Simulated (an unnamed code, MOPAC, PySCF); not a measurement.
Potential energy curve for SMILES C#CC. The C3–H7 bond (C3 also carries C; H7 carries nothing else) is stretched with both fragments frozen at the PBE0/def2-TZVP optimised geometry.

Methods: MRCISD+Q = FIC MRCISD+Q on CASSCF(2,2)/cc-pVTZ, frozen core run with the unnamed code; RKS-B3LYP/6-31G* = restricted B3LYP/6-31G*, spherical d (PySCF); PM6, restricted, heats of formation (MOPAC).

Energies are in eV, each relative to the lowest point of its own curve near equilibrium.

```
R / Å  MRCISD+Q  RKS-B3LYP/6-31G*    PM6
-----  --------  ----------------  -----
0.84      1.562             1.650  0.581
0.91      0.628             0.674  0.223
0.95      0.313             0.342  0.098
0.99      0.119             0.135  0.024
1.04      0.010             0.014  0.000
1.06      0.000             0.000  0.010
1.09      0.015             0.011  0.044
1.14      0.107             0.097  0.149
1.17      0.194             0.181  0.238
1.25      0.509             0.495  0.558
1.33      0.906             0.892  0.975
1.41      1.345             1.335  1.460
1.59      2.367             2.378  2.684
1.74      3.164             3.215  3.726
1.93      4.028             4.173  4.950
2.13      4.730             5.041  6.054
2.36      5.283             5.862  7.074
2.63      5.655             6.613  7.971
2.90      5.836             7.174  8.615
3.21      5.925             7.641  9.134
3.69      5.968             8.104  9.650
```

At the longest distance, 3.69 Å, PM6 lies highest above its minimum (9.650 eV) and MRCISD+Q lowest (5.968 eV).

The restricted form behind RKS-B3LYP/6-31G*, PM6 keeps the bonding electrons paired and can't separate into open-shell fragments.
